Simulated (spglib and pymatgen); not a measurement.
Space group Pnma (No. 62); a = 9.5720 Å, b = 3.8215 Å, c = 12.3671 Å, α = β = γ = 90.00°

```json
[
 {"atom": "Mn", "site": "4c", "symmetry": ".m.", "x": "0.4962", "y": "0.2500", "z": "0.2362"},
 {"atom": "Sb", "site": "4c", "symmetry": ".m.", "x": "0.1887", "y": "0.2500", "z": "0.9634"},
 {"atom": "S", "site": "4c", "symmetry": ".m.", "x": "0.2538", "y": "0.2500", "z": "0.3245"},
 {"atom": "S", "site": "4c", "symmetry": ".m.", "x": "0.0505", "y": "0.7500", "z": "0.1177"},
 {"atom": "Cl", "site": "4c", "symmetry": ".m.", "x": "0.0642", "y": "0.2500", "z": "0.6142"}
]
```

### Question
Do the factor-group analysis of the Γ-point phonons.

### Answer
Point group mmm, 20 atoms in the primitive cell, 60 modes. Γ = 10Ag + 5B1g + 10B2g + 5B3g + 5Au + 10B1u + 5B2u + 10B3u. Acoustic: B1u + B2u + B3u. IR active: 9B1u + 4B2u + 9B3u. Raman active: 10Ag + 5B1g + 10B2g + 5B3g. Silent: 5Au. (Labels as in phonopy's character tables, standard setting.)

The structure is the DFT-relaxed one (GGA, GGA+U or r2SCAN) of Materials Project entry mp-555844. (spglib and pymatgen; tolerance 0.01 Å.)
